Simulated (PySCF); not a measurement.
Gas-phase reaction: 4 GeH₂Cl₂ → 2 GeH₃Cl + H₂ + 2 GeCl₃

Computed with PySCF and rigid-rotor harmonic-oscillator thermochemistry at 1 bar. † marks an energy on the PBE0/def2-TZVP geometry and frequencies; other levels use their own. MP2 freezes the core. 6-31G* has spherical d functions here. Open shells (unrestricted): GeCl₃ (multiplicity 2); the rest are closed-shell singlets. B3LYP is the form with VWN-RPA correlation. Ge: all electrons, no relativistic terms. GeCl₃: computed as isolated molecules; such fragments, hydroxides, amides, oligomers or adducts are transient or little studied in the gas. MP2 isn't extrapolated to the basis-set limit.

```csv
level,"ΔH°(298 K), kJ"
B3LYP/6-31G*,…
B3LYP/def2-TZVP†,207
HF/def2-TZVP†,…
MP2/def2-TZVPP†,263
PBE/def2-TZVP†,200
PBE0/def2-SVP†,240
PBE0/def2-TZVP,…
r2SCAN/def2-TZVP†,215
LDA/def2-TZVP†,245
ωB97M-V/def2-TZVP†,…
```

**Question.** What belongs in the gaps?

**Answer.** 
- B3LYP/6-31G*, ΔH°(298 K), kJ: 199
- HF/def2-TZVP†, ΔH°(298 K), kJ: 218
- PBE0/def2-TZVP, ΔH°(298 K), kJ: 230
- ωB97M-V/def2-TZVP†, ΔH°(298 K), kJ: 240
